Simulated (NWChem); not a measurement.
A series in which one site is exchanged, each optimised at B3LYP/6-31G* with NWChem, gas phase unless a solvent is named. All stand in one matching conformer (torsions within 35°), which need not be the lowest. Pople sets run with spherical d functions. This build's default masses of Se (78.918 u) and Br (79.917 u) are each other's, which moves their modes by up to 0.6 %. Shieldings are non-relativistic GIAO values without spin-orbit effects.

A: C=[CH][Ga]([NH2])[Cl] (C$_{2}$H$_{5}$ClGaN; site = Cl)
B: [NH2][Ga]([CH]=C)[Br] (C$_{2}$H$_{5}$BrGaN; site = Br)
C: C=[CH][GaH][NH2] (C$_{2}$H$_{6}$GaN; site = H)
D: C=[CH][Ga]([F])[NH2] (C2H5FGaN; site = F)

```tsv
quantity	A	B	C	D
orbital gap (eV), B3LYP/6-31G*	5.81	[?]	5.57	5.89
highest harmonic frequency (cm⁻¹), B3LYP/6-31G*	3672	[?]	3684	3664
static polarisability, PBE/def2-SVPD (bohr³)	79.3	[?]	66.4	62.8
15N shift against ammonia, PBE/pcSseg-1 (ppm)	54.9	[?]	71.2	38.7
```

Q: Complete the blanks.

A: 
- orbital gap (eV), B3LYP/6-31G*, B: 5.75
- highest harmonic frequency (cm⁻¹), B3LYP/6-31G*, B: 3670
- static polarisability, PBE/def2-SVPD (bohr³), B: 88.8
- 15N shift against ammonia, PBE/pcSseg-1 (ppm), B: 60.8
